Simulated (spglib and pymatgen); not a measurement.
# La2GeI2 structure problem

```
CELL_PARAMETERS angstrom
      4.50454     0.00000     0.00000
     -2.25227     3.90105     0.00000
      0.00000     0.00000    11.81029
ATOMIC_POSITIONS crystal
  La 0.66667 0.33333 0.64151
  La 0.33333 0.66667 0.35849
  Ge 0.00000 0.00000 0.50000
  I  0.33333 0.66667 0.81591
  I  0.66667 0.33333 0.18409
```

Problem. Give the reciprocal lattice vectors (with 2π) and the volume of the Brillouin zone.

Solution. rows in 1/Å:
```
1.3949  0.8053  0.0000
0.0000  1.6106  0.0000
0.0000  0.0000  0.5320
```

Zone volume 1.195 Å⁻³.

Problem. Reduce the Γ-centred 11×11×4 Monkhorst–Pack mesh by symmetry and time reversal: how many points are left?

Solution. 58 of 484.

Coordinates from mp-570597 of the Materials Project (computed, not measured). By spglib and pymatgen, symprec 0.01 Å.
